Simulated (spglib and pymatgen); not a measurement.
Simulated powder pattern, Fe Kα, λ = 1.93735 Å (kinematic, ideal powder, no thermal factors, no anomalous dispersion; the 14 strongest lines at most, above 1 %, up to 2θ = 90°):

| 2θ (°) | I/Imax (%) |
|---|---|
| 27.90 | 1.0 |
| 32.35 | 1.8 |
| 54.95 | 37 |
| 57.64 | 93 |
| 57.88 | 61 |
| 61.96 | 100 |
| 67.72 | 58 |
| 74.81 | 13 |

Question: Pick the candidate that matches the pattern.
A) V2O3, Ia-3 (No. 206), a = b = c = 9.5741 Å, α = β = γ = 90.00°
B) V2O5, Pnma (No. 62), a = 9.9843 Å, b = 3.5724 Å, c = 9.9715 Å, α = β = γ = 90.00°
C) VCo3, P6₃/mmc (No. 194), a = b = 4.9242 Å, c = 12.0115 Å, α = β = 90.00°, γ = 120.00°
D) CoF3, P-1 (No. 2), a = 4.7632 Å, b = 4.7896 Å, c = 5.1488 Å, α = 63.02°, β = 62.70°, γ = 60.74°

Answer: C, VCo3, P6₃/mmc (No. 194), a = b = 4.9242 Å, c = 12.0115 Å, α = β = 90.00°, γ = 120.00°

Other candidates: V2O3, DFT-relaxed, Materials Project mp-21579; CoF3, DFT-relaxed, Materials Project mp-559473; V2O5, DFT-relaxed, Materials Project mp-25288.

Structure: Materials Project mp-542614, relaxed with DFT. Worked out with spglib and pymatgen to 0.01 Å.
